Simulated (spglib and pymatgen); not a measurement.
## CeSiPd2: one structure

CeSiPd2: orthorhombic, a = 7.6989 Å, b = 6.8762 Å, c = 5.6216 Å, α = 90.00°, β = 90.00°, γ = 90.00°.

Task: Give the spacings of the planes (1 2 -2) and (110) and the angle between them.

Result: d(1 2 -2) = 2.094 Å, d(110) = 5.129 Å, angle between normals 50.5°; both lie in the zone [2 -2 -1].

Task: Compute d for (100) and (1 3 -2) and their interplanar angle.

Result: d(100) = 7.699 Å, d(1 3 -2) = 1.731 Å, angle between normals 77.0°; both lie in the zone [023].

Task: Compute d for (3 0 -1) and (-1 0 1) and their interplanar angle.

Result: d(3 0 -1) = 2.335 Å, d(-1 0 1) = 4.540 Å, angle between normals 150.7°; both lie in the zone [0 -1 0].

Coordinates from mp-1181683 of the Materials Project (computed, not measured). (spglib and pymatgen; tolerance 0.01 Å.)
